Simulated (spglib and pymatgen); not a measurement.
K₂MoCl₅O: a form to analyse

Given:

```yaml
crystal:
  lattice:
    - [13.83303, 0.00000, 0.00000]
    - [0.00000, 10.03863, 0.00000]
    - [0.00000, 0.00000, 7.12981]
  atoms:
    - { symbol: K, position: [0.14447, 0.50217, 0.67775] }
    - { symbol: K, position: [0.85553, 0.49783, 0.32225] }
    - { symbol: K, position: [0.35553, 0.49783, 0.17775] }
    - { symbol: K, position: [0.64447, 0.50217, 0.82225] }
    - { symbol: K, position: [0.64447, 0.99783, 0.82225] }
    - { symbol: K, position: [0.35553, 0.00217, 0.17775] }
    - { symbol: K, position: [0.85553, 0.00217, 0.32225] }
    - { symbol: K, position: [0.14447, 0.99783, 0.67775] }
    - { symbol: Mo, position: [0.59709, 0.25000, 0.31742] }
    - { symbol: Mo, position: [0.40291, 0.75000, 0.68258] }
    - { symbol: Mo, position: [0.90291, 0.75000, 0.81742] }
    - { symbol: Mo, position: [0.09709, 0.25000, 0.18258] }
    - { symbol: Cl, position: [0.71992, 0.25000, 0.56374] }
    - { symbol: Cl, position: [0.28008, 0.75000, 0.43626] }
    - { symbol: Cl, position: [0.78008, 0.75000, 0.06374] }
    - { symbol: Cl, position: [0.21992, 0.25000, 0.93626] }
    - { symbol: Cl, position: [0.60966, 0.49104, 0.29692] }
    - { symbol: Cl, position: [0.39034, 0.50896, 0.70308] }
    - { symbol: Cl, position: [0.89034, 0.50896, 0.79692] }
    - { symbol: Cl, position: [0.10966, 0.49104, 0.20308] }
    - { symbol: Cl, position: [0.10966, 0.00896, 0.20308] }
    - { symbol: Cl, position: [0.89034, 0.99104, 0.79692] }
    - { symbol: Cl, position: [0.39034, 0.99104, 0.70308] }
    - { symbol: Cl, position: [0.60966, 0.00896, 0.29692] }
    - { symbol: Cl, position: [0.49759, 0.75000, 0.97188] }
    - { symbol: Cl, position: [0.50241, 0.25000, 0.02812] }
    - { symbol: Cl, position: [0.00241, 0.25000, 0.47188] }
    - { symbol: Cl, position: [0.99759, 0.75000, 0.52812] }
    - { symbol: Cl, position: [0.74563, 0.25000, 0.09371] }
    - { symbol: Cl, position: [0.25437, 0.75000, 0.90629] }
    - { symbol: Cl, position: [0.75437, 0.75000, 0.59371] }
    - { symbol: Cl, position: [0.24563, 0.25000, 0.40629] }
    - { symbol: O, position: [0.50039, 0.25000, 0.46622] }
    - { symbol: O, position: [0.49961, 0.75000, 0.53378] }
    - { symbol: O, position: [0.99961, 0.75000, 0.96622] }
    - { symbol: O, position: [0.00039, 0.25000, 0.03378] }
```

Problem. Find the space group, the conventional cell and the occupied Wyckoff positions.

Solution. Orthorhombic, point group mmm, Pearson symbol oP36; the primitive cell holds 36 atoms. Sites, in one of the equivalent choices of origin:

Space group Pnma (No. 62); a = 13.833 Å, b = 10.039 Å, c = 7.130 Å, α = β = γ = 90.00°

| atom | site | symmetry | x | y | z |
|---|---|---|---|---|---|
| K | 8d | 1 | 0.3555 | 0.0022 | 0.1778 |
| Mo | 4c | .m. | 0.0971 | 0.2500 | 0.1826 |
| Cl | 4c | .m. | 0.2199 | 0.2500 | 0.9363 |
| Cl | 8d | 1 | 0.1097 | 0.0090 | 0.2031 |
| Cl | 4c | .m. | 0.0024 | 0.2500 | 0.4719 |
| Cl | 4c | .m. | 0.2456 | 0.2500 | 0.4063 |
| O | 4c | .m. | 0.0004 | 0.2500 | 0.0338 |

Structure: Materials Project mp-559914, relaxed with DFT. (spglib and pymatgen; tolerance 0.01 Å.)
